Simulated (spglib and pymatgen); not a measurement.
```
CELL_PARAMETERS angstrom
     -3.75075     3.75075     3.75075
      3.75075    -3.75075     3.75075
      3.75075     3.75075    -3.75075
ATOMIC_POSITIONS crystal
  Pr 0.00000 0.00000 0.00000
  Fe 0.00000 0.00000 0.50000
  Fe 0.50000 0.50000 0.50000
  Fe 0.00000 0.50000 0.00000
  Fe 0.50000 0.00000 0.00000
  Cu 0.50000 0.00000 0.50000
  Cu 0.50000 0.50000 0.00000
  Cu 0.00000 0.50000 0.50000
  O  0.16612 0.85506 0.68894
  O  0.83388 0.14494 0.31106
  O  0.16612 0.47718 0.31106
  O  0.83388 0.52282 0.68894
  O  0.68894 0.16612 0.85506
  O  0.31106 0.83388 0.14494
  O  0.31106 0.16612 0.47718
  O  0.68894 0.83388 0.52282
  O  0.85506 0.68894 0.16612
  O  0.14494 0.31106 0.83388
  O  0.47718 0.31106 0.16612
  O  0.52282 0.68894 0.83388
```

**Question.** Compute the reciprocal basis b1, b2, b3 (a_i·b_j = 2π δ_ij).

**Answer.** rows in 1/Å:
```
0.0000  0.8376  0.8376
0.8376  0.0000  0.8376
0.8376  0.8376  0.0000
```

Zone volume 1.175 Å⁻³.

**Question.** How many irreducible k-points remain of a Γ-centred 6×6×6 mesh, with time reversal?

**Answer.** 18 of 216.

**Question.** Which high-symmetry points and path would a band plot use?

**Answer.** One answer among several that fit: the path of Hinuma et al. (seekpath, lattice type cI1): Γ–H, H–N, N–Γ, Γ–P, P–H, P–N.

| point | k1 | k2 | k3 |
|---|---|---|---|
| Γ | 0.0000 | 0.0000 | 0.0000 |
| H | 0.5000 | -0.5000 | 0.5000 |
| N | 0.0000 | 0.0000 | 0.5000 |
| P | 0.2500 | 0.2500 | 0.2500 |

The structure is the DFT-relaxed one (GGA, GGA+U or r2SCAN) of Materials Project entry mp-1105690. By spglib and pymatgen, symprec 0.01 Å.
